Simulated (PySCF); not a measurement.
Gas-phase reaction: 2 SnF₂ + 3 H₂ → 2 SnH₃F + 2 F

Energies from PySCF (xtb for GFN2), thermal terms from the rigid-rotor harmonic-oscillator model, ideal gas at 1 bar. † marks an energy on the PBE0/def2-TZVP geometry and frequencies; other levels use their own. CCSD(T) freezes the core. Open shells (unrestricted): F (multiplicity 2, electronic degeneracy 6); the rest are closed-shell singlets. GFN2 has no spin-polarisation term. Spin-orbit splitting is ignored; it lowers the true energy and changes the entropy of F. Sn: scalar-relativistic def2 core potential, no spin-orbit coupling. SnH₃F: computed as isolated molecules; such fragments, hydroxides, amides, oligomers or adducts are transient or little studied in the gas. CCSD(T) isn't extrapolated to the basis-set limit; its ΔH°(298 K) is 765.4 kJ in def2-SVP and 833.8 kJ in def2-TZVPP. The harmonic model lacks anharmonicity and excited electronic states, which grow with temperature; levels with a mode under 35 cm⁻¹ are left out.

```csv
level,"ΔE electronic, kJ","ΔH°(298 K), kJ","ΔS°(298 K), J/K","ΔG°(1800 K), kJ"
BLYP/def2-TZVP†,983,989,-105,1177
CCSD(T)/def2-TZVPP†,828,834,-105,1022
GFN2-xTB,1037,1044,-118,1248
HF/def2-TZVP†,557,564,-105,751
M06-2X/def2-TZVP†,890,896,-105,1084
PBE0/def2-QZVP†,847,853,-105,1041
ωB97M-V/def2-TZVP†,863,870,-105,1058
```
ΔH° is lowest at HF/def2-TZVP† and highest at GFN2-xTB. No reference value is set beside these.
